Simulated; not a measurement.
Job for the program: R-CCSD(T)/cc-pVTZ on C2H6BBr (SMILES CCBBr), a point of a torsion scan. The run froze 17 orbitals, filled d shells among them.

Input for the program:
```yaml
crystal:
  periodic: [false, false, false]
  atoms:
    - {symbol: C, position_ang: [-0.78533949, 0.79261407, -0.09328680]}
    - {symbol: C, position_ang: [-0.33256454, -0.68555657, -0.09096115]}
    - {symbol: B, position_ang: [-1.44631455, -1.56373275, 0.59908355]}
    - {symbol: Br, position_ang: [-1.57599054, -1.60110412, 2.45647448]}
    - {symbol: H, position_ang: [-0.60873525, 1.24666672, 0.87947014]}
    - {symbol: H, position_ang: [-1.84006405, 0.88457913, -0.34382597]}
    - {symbol: H, position_ang: [-0.21263474, 1.35494016, -0.82785938]}
    - {symbol: H, position_ang: [0.63285079, -0.73703203, 0.41829537]}
    - {symbol: H, position_ang: [-0.16584040, -0.99185782, -1.12629294]}
    - {symbol: H, position_ang: [-2.25069209, -2.15635962, -0.01457459]}
basis:
  gaussian:
    orbitals: cc-pVTZ
magnetization: {spin_polarized: false}
correlation: {method: ccsd_t, electrons: outside_noble_gas}
scf: {lower_state_search: off}
```

Program output:

```
WARN dft: RAYON_NUM_THREADS=1 ignored (pool sized by the plan → 1); use --threads N
Functional definition: HF
these checks for a lower state are left out or cut short: stability, starts, cluster_reference, orbital_swaps, neighbouring_geometries, increment
integrals: 1.05 GiB planned
1253 factors; integrals over basis functions are off by at most 1.0e-3 eV
mean field: 0.72 GiB planned
mean field evaluation 1: about -72827.0904 eV, gradient 2.9e1 eV
mean field evaluation 2: about -72827.2346 eV, gradient 2.9e1 eV
mean field evaluation 4: about -72829.6714 eV, gradient 3.2e0 eV
mean field evaluation 8: about -72829.7129 eV, gradient 1.8e-1 eV
mean field -72829.71310272 eV, -2676.4425907722 hartree, gradient 2.3e-6 eV, S^2 0.000000; 0 other end points of the search recorded, 0 dependent functions left out
17 core orbitals not correlated
reference -72829.71310272 eV, -2676.4425907722 hartree; 12, 12 occupied and 188, 188 virtual orbitals, 1253 factors
second order -16.75554723 eV of doubles, -0.00000000 eV of singles
coupled cluster: 1.37 GiB planned
cycle   1  -17.58850881 eV  change   -8.3e-1 eV  update   8.4e-2
cycle   2  -17.99428590 eV  change   -4.1e-1 eV  update   2.3e-2
cycle   3  -18.06576202 eV  change   -7.1e-2 eV  update   1.2e-2
cycle   4  -18.05974968 eV  change    6.0e-3 eV  update   3.8e-3
cycle   5  -18.05914356 eV  change    6.1e-4 eV  update   1.8e-3
cycle   6  -18.05911107 eV  change    3.2e-5 eV  update   5.3e-4
cycle   7  -18.05902020 eV  change    9.1e-5 eV  update   1.5e-4
cycle   8  -18.05903921 eV  change   -1.9e-5 eV  update   5.3e-5
cycle   9  -18.05904272 eV  change   -3.5e-6 eV  update   1.9e-5
perturbative correction -0.71268820 eV, -0.0261908084 hartree
Total energy: -72848.48483364 eV, -2677.1324391596 hartree
Checks for a lower state left out: stability, starts, cluster_reference, orbital_swaps, neighbouring_geometries, increment
```

The calculation finished and met its thresholds.

Cost: very roughly 3 core-minutes.
